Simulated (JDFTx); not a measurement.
An input for JDFTx (a modified build) (TiRe(100), CANDLE, water, 0.5 M KF; bohr, hartree) and the course of its log:

```
lattice \
  5.8734199734 0.0000000000 0.0000000000 \
  0.0000000000 5.8734199734 0.0000000000 \
  0.0000000000 0.0000000000 41.9519199667
coords-type Lattice
ion Re 0.0000000000 0.0000000000 -0.1331535938 0
ion Re 0.0000000000 0.0000000000 0.0000000000 0
ion Re 0.0000000000 0.0000000000 0.1331535938 0
ion Ti 0.5000000000 0.5000000000 -0.0700018020 0
ion Ti 0.5000000000 0.5000000000 0.0700018020 0
ion-species pseudo/re_pbe_v1.2.upf
ion-species pseudo/ti_pbe_v1.4.upf
elec-cutoff 20 100
elec-ex-corr gga-PBE
coulomb-interaction Slab 001
coulomb-truncation-embed 0 0 0
kpoint-folding 8 8 1
elec-smearing Fermi 0.01
elec-n-bands 47
target-mu -0.135605
electronic-scf nIterations 100 energyDiffThreshold 1e-07
fluid LinearPCM
pcm-variant CANDLE
fluid-solvent H2O
fluid-cation K+ 0.5
fluid-anion F- 0.5
fluid-minimize nIterations 400 knormThreshold 1e-12
wavefunction read f0.wfns
elec-initial-eigenvals f0.eigenvals
elec-initial-fillings read f0.fillings
fluid-initial-state f0.fluidState
dump-name f0_u1.$VAR
dump End State Ecomponents EigStats BandEigs Forces ElecDensity IonicPositions Fillings Kpoints Dtot FluidDebug BoundCharge FluidDensity
```

```
[one cycle in 5 is shown, and the last three; fluid-solver lines are left out]
	FillingsUpdate:  mu: -0.135605000  nElectrons: 69.980240
SCF: Cycle:  0   G: -346.400170952610097   dG: +1.824e-01   |Residual|: 5.862e-02   |deigs|: 2.095e-07
	FillingsUpdate:  mu: -0.135605000  nElectrons: 69.143211
SCF: Cycle:  5   G: -346.579821752002715   dG: -6.313e-04   |Residual|: 7.908e-03   |deigs|: 1.758e-04
	FillingsUpdate:  mu: -0.135605000  nElectrons: 69.288216
SCF: Cycle: 10   G: -346.570657051608748   dG: -4.400e-04   |Residual|: 1.629e-02   |deigs|: 3.512e-05
	FillingsUpdate:  mu: -0.135605000  nElectrons: 69.187502
SCF: Cycle: 15   G: -346.579401122669140   dG: +2.574e-03   |Residual|: 8.276e-03   |deigs|: 5.424e-04
	FillingsUpdate:  mu: -0.135605000  nElectrons: 69.662990
SCF: Cycle: 20   G: -346.506900654830417   dG: +3.698e-02   |Residual|: 3.893e-02   |deigs|: 1.101e-03
	FillingsUpdate:  mu: -0.135605000  nElectrons: 69.781124
SCF: Cycle: 25   G: -346.473827480432249   dG: +8.586e-02   |Residual|: 4.591e-02   |deigs|: 2.450e-03
	FillingsUpdate:  mu: -0.135605000  nElectrons: 69.571775
SCF: Cycle: 30   G: -346.539499434189054   dG: +2.229e-02   |Residual|: 2.972e-02   |deigs|: 9.667e-04
	FillingsUpdate:  mu: -0.135605000  nElectrons: 69.489738
SCF: Cycle: 35   G: -346.550588491230087   dG: -3.155e-02   |Residual|: 2.586e-02   |deigs|: 1.112e-03
	FillingsUpdate:  mu: -0.135605000  nElectrons: 69.984641
SCF: Cycle: 40   G: -346.396987656865292   dG: -1.825e-01   |Residual|: 5.872e-02   |deigs|: 2.477e-03
	FillingsUpdate:  mu: -0.135605000  nElectrons: 69.599645
SCF: Cycle: 45   G: -346.534977387695221   dG: +1.410e-02   |Residual|: 3.087e-02   |deigs|: 5.366e-04
	FillingsUpdate:  mu: -0.135605000  nElectrons: 69.820255
SCF: Cycle: 50   G: -346.484137459682643   dG: +2.738e-02   |Residual|: 4.300e-02   |deigs|: 6.652e-04
	FillingsUpdate:  mu: -0.135605000  nElectrons: 69.698233
SCF: Cycle: 55   G: -346.515019460882627   dG: +1.446e-02   |Residual|: 3.614e-02   |deigs|: 4.268e-04
	FillingsUpdate:  mu: -0.135605000  nElectrons: 69.855268
SCF: Cycle: 60   G: -346.474979553380820   dG: -2.104e-02   |Residual|: 4.450e-02   |deigs|: 4.218e-04
	FillingsUpdate:  mu: -0.135605000  nElectrons: 69.590039
SCF: Cycle: 65   G: -346.527210128360252   dG: +2.005e-02   |Residual|: 3.293e-02   |deigs|: 6.521e-04
	FillingsUpdate:  mu: -0.135605000  nElectrons: 69.648473
SCF: Cycle: 70   G: -346.522913909519275   dG: +1.501e-02   |Residual|: 3.419e-02   |deigs|: 5.146e-04
	FillingsUpdate:  mu: -0.135605000  nElectrons: 69.639767
SCF: Cycle: 75   G: -346.515066107676944   dG: -2.575e-03   |Residual|: 3.679e-02   |deigs|: 6.916e-05
	FillingsUpdate:  mu: -0.135605000  nElectrons: 69.652773
SCF: Cycle: 80   G: -346.511918797880298   dG: +3.493e-02   |Residual|: 3.760e-02   |deigs|: 1.052e-03
	FillingsUpdate:  mu: -0.135605000  nElectrons: 70.954117
SCF: Cycle: 85   G: -345.899282749539395   dG: +5.840e-01   |Residual|: 1.043e-01   |deigs|: 7.366e-03
	FillingsUpdate:  mu: -0.135605000  nElectrons: 69.546593
SCF: Cycle: 90   G: -346.538661883705856   dG: -6.320e-01   |Residual|: 2.976e-02   |deigs|: 8.894e-03
	FillingsUpdate:  mu: -0.135605000  nElectrons: 69.849120
SCF: Cycle: 95   G: -346.476058732228523   dG: -7.473e-01   |Residual|: 4.489e-02   |deigs|: 8.756e-03
	FillingsUpdate:  mu: -0.135605000  nElectrons: 70.075305
SCF: Cycle: 97   G: -346.398744937166441   dG: +1.310e-01   |Residual|: 5.735e-02   |deigs|: 2.780e-03
	FillingsUpdate:  mu: -0.135605000  nElectrons: 69.595118
SCF: Cycle: 98   G: -346.535295906692227   dG: -1.366e-01   |Residual|: 3.127e-02   |deigs|: 2.965e-03
	FillingsUpdate:  mu: -0.135605000  nElectrons: 69.576702
SCF: Cycle: 99   G: -346.537506488614554   dG: -2.211e-03   |Residual|: 3.051e-02   |deigs|: 1.065e-04
SCF: None of the convergence criteria satisfied after 100 iterations.
IonicMinimize: Iter:   0  G: -346.537506488614554  |grad|_K:  0.000e+00
IonicMinimize: Converged (|grad|_K<1.000000e-04).
```

This run gave no converged result. The electronic loop ended without meeting its threshold, so the last energy, electron count and forces aren't results.
